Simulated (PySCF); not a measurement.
Gas-phase reaction: 2 GaH₃.NH₃ ⇌ 2 GaH + 2 N + 5 H₂

Computed with PySCF and rigid-rotor harmonic-oscillator thermochemistry at 1 bar. † marks an energy on the PBE0/def2-TZVP geometry and frequencies; other levels use their own. MP2 and CCSD(T) freeze the core. Open shells (unrestricted): N (multiplicity 4); the rest are closed-shell singlets. B3LYP is the form with VWN-RPA correlation. Ga: all electrons, no relativistic terms. Adducts (GaH₃.NH₃) have no counterpoise correction, and HF, PBE, BLYP, B3LYP and PBE0 lack dispersion. GaH₃.NH₃, GaH: computed as isolated molecules; such fragments, hydroxides, amides, oligomers or adducts are transient or little studied in the gas. MP2 isn't extrapolated to the basis-set limit; its ΔH°(298 K) is 1359.8 kJ in def2-SVP and 1403.2 kJ in def2-TZVPP. CCSD(T) isn't extrapolated to the basis-set limit; its ΔH°(298 K) is 1282.5 kJ in def2-SVP and 1329.3 kJ in def2-TZVPP. The harmonic model lacks anharmonicity and excited electronic states, which grow with temperature; levels with a mode under 35 cm⁻¹ are left out. Soft modes under 120 cm⁻¹ make the harmonic entropy rough for GaH₃.NH₃.

```
level                ΔE electronic, kJ  ΔH°(298 K), kJ  ΔS°(298 K), J/K  ΔG°(1800 K), kJ
-------------------  -----------------  --------------  ---------------  ---------------
B3LYP/def2-TZVP†                  1420            1304              791             -169
CCSD(T)/def2-TZVPP†               1446            1329              791             -144
MP2/def2-TZVPP†                   1519            1403              791              -70
PBE/def2-SVP                      1594            1482              792               12
PBE/def2-TZVP†                    1537            1420              791              -53
PBE0/def2-SVP†                    1571            1455              791              -18
r2SCAN/def2-TZVP†                 1500            1384              791              -90
ωB97M-V/def2-TZVP†                1492            1376              791              -97
ωB97X-V/def2-TZVP†                1527            1411              791              -63
```
ΔH° is lowest at B3LYP/def2-TZVP† and highest at PBE/def2-SVP. No reference value is set beside these.
